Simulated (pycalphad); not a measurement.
CALPHAD calculation (pycalphad, COST 507 light-alloy database (1999)), 1 atm. The data set is of 1999 and partly superseded. Amounts are mole fractions of atoms.

Question: Give the equilibrium state of Al-14.95Cu (at.%) at 297 °C.

Answer: fcc, fraction 0.552, with 0.20 Cu at.%; ALCU_THETA, fraction 0.448, with 33.1 Cu at.%.

Database names, with the compositions (at.%) that they take in these runs: ALCU_THETA: Al 67 Cu 32.
